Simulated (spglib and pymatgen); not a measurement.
```cif
data_In16Mn16O56
_chemical_formula_sum 'Mn16 In16 O56'
_space_group_name_H-M_alt 'Fd-3m :1'
_space_group_IT_number 227
_space_group_name_Hall 'F 4d 2 3 -1d'
_cell_length_a 9.72931
_cell_length_b 9.72931
_cell_length_c 9.72931
_cell_angle_alpha 90.000
_cell_angle_beta 90.000
_cell_angle_gamma 90.000
loop_
_atom_site_label
_atom_site_type_symbol
_atom_site_symmetry_multiplicity
_atom_site_Wyckoff_symbol
_atom_site_fract_x
_atom_site_fract_y
_atom_site_fract_z
_atom_site_occupancy
Mn1 Mn 16 d 0.62500 0.62500 0.62500 1
In1 In 16 c 0.12500 0.12500 0.12500 1
O1 O 48 f 0.00000 0.00000 0.29489 1
O2 O 8 a 0.00000 0.00000 0.00000 1
```

Task: Decompose the zone-centre vibrations into irreducible representations and say which are IR or Raman active.

Result: Point group m-3m, 22 atoms in the primitive cell, 66 modes. Γ = A1g + Eg + 2T1g + 4T2g + 3A2u + 3Eu + 8T1u + 4T2u. Acoustic: T1u. IR active: 7T1u. Raman active: A1g + Eg + 4T2g. Silent: 2T1g + 3A2u + 3Eu + 4T2u. (Labels as in phonopy's character tables, standard setting.)

Task: State what symmetry allows for the dielectric, piezoelectric and elastic tensors.

Result: 
```
Item                                                                                   Result
------------------------  -------------------------------------------------------------------
Point group                                                                              m-3m
Centre of inversion                                                                       yes
Chiral (Sohncke) group                                                                     no
Spontaneous polarisation                                                            forbidden
Dielectric tensor                                       1 independent; non-zero ε11, ε22, ε33
Piezoelectric tensor                                                                 all zero
Elastic tensor            3 independent; non-zero C11, C12, C13, C22, C23, C33, C44, C55, C66
```

(Cartesian frame: a along x, b in the xy plane; Voigt indices.)

Coordinates from mp-505751 of the Materials Project (computed, not measured). Worked out with spglib and pymatgen to 0.01 Å.
